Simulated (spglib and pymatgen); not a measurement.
Film: PrAsPd, P6₃/mmc (No. 194), a = b = 4.3760 Å, c = 7.9143 Å, α = β = 90.00°, γ = 120.00°.

Substrate: MgO, Fm-3m (No. 225), a = b = c = 4.1940 Å, α = β = γ = 90.00°; face (110).

Question: Find a small coincidence cell for low-index faces of PrAsPd on MgO (110), and its misfit.

Answer: Several could match; the one computed here: lattice matching after Zur and McGill, cells up to 250 Å², about 3 % in length and 1 % in angle, strain as put on the film; geometry alone, chemistry at the interface ignored.

```csv
film face,film meshes,substrate meshes,area (Å²),side 1 (Å),side 2 (Å),angle (°),strain 1 (%),strain 2 (%)
(001),none,–,–,–,–,–,–,–
(100),7,20,248.8,15.41,16.78,74.2,+0.5,+2.2
(110),4,19,236.3,15.41,17.04,64.2,+1.7,-2.9
(101),3,9,111.9,8.90,12.93,76.7,-1.6,-1.5
```

MgO: Structure: Materials Project mp-1265, relaxed with DFT.

Coordinates from mp-1207199 of the Materials Project (computed, not measured). By spglib and pymatgen, symprec 0.01 Å.
